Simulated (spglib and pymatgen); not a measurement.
# TmMgGa in P-62m

Space group P-62m (No. 189); a = b = 7.1552 Å, c = 4.3732 Å, α = β = 90.00°, γ = 120.00°

| atom | site | symmetry | x | y | z |
|---|---|---|---|---|---|
| Tm | 3f | m2m | 0.0000 | 0.5726 | 0.0000 |
| Mg | 3g | m2m | 0.7563 | 0.7563 | 0.5000 |
| Ga | 2d | -6.. | 0.3333 | 0.6667 | 0.5000 |
| Ga | 1a | -62m | 0.0000 | 0.0000 | 0.0000 |

In the conventional cell, repeated periodically, the Mg atom at (0.7563, 0.7563, 0.5000) of the first cell is replaced by Sc; no atom relaxes.

Problem. Which space group has the crystal after this change?

Solution. Orthorhombic, point group mm2 (order 4, from 12), Pearson symbol oS18. Sites in one of the equivalent settings:

Space group Amm2 (No. 38); a = 4.373 Å, b = 12.393 Å, c = 7.155 Å, α = β = γ = 90.00°

```
atom  site  symmetry       x       y       z
----  ----  --------  ------  ------  ------
Tm      4d       m..  0.0000  0.2863  0.2863
Tm      2a       mm2  0.0000  0.0000  0.4274
Mg      4e       m..  0.5000  0.1219  0.1219
Sc      2b       mm2  0.5000  0.5000  0.2563
Ga      4e       m..  0.5000  0.1667  0.5000
Ga      2a       mm2  0.0000  0.0000  0.0000
```

The structure is the DFT-relaxed one (GGA, GGA+U or r2SCAN) of Materials Project entry mp-11156. Analysis: spglib and pymatgen, 0.01 Å.
